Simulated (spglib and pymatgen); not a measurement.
Simulated powder pattern, Co Kα, λ = 1.79026 Å (kinematic, ideal powder, no thermal factors, no anomalous dispersion; the 14 strongest lines at most, above 1 %, up to 2θ = 90°):

```csv
2θ (°),I/Imax (%)
29.27,17
31.19,41
34.56,8.8
41.87,13
43.30,100
47.09,72
50.80,15
58.83,15
61.80,24
69.83,11
74.80,9.2
76.68,13
80.19,10
84.86,19
```

To which candidate does the pattern belong?
(A) Sm(CoB)4, P4₂/n, origin choice 1 (No. 86), a = b = 6.9748 Å, c = 3.7722 Å, α = β = γ = 90.00°
(B) La(CoB)4, P4₂/n, origin choice 1 (No. 86), a = b = 7.0865 Å, c = 3.7720 Å, α = β = γ = 90.00°
(C) La(BO2)3, C2/c (No. 15), a = 9.9408 Å, b = 8.1807 Å, c = 6.4899 Å, α = γ = 90.00°, β = 126.98°
(D) La(Fe2B)6, R-3m, hexagonal axes (No. 166), a = b = 9.5934 Å, c = 7.4961 Å, α = β = 90.00°, γ = 120.00°

B, La(CoB)4, P4₂/n, origin choice 1 (No. 86), a = b = 7.0865 Å, c = 3.7720 Å, α = β = γ = 90.00°

Other candidates: La(Fe2B)6, DFT-relaxed, Materials Project mp-1188975; Sm(CoB)4, DFT-relaxed, Materials Project mp-1105839; La(BO2)3, DFT-relaxed, Materials Project mp-4658.

Coordinates from mp-1189727 of the Materials Project (computed, not measured). (spglib and pymatgen; tolerance 0.01 Å.)
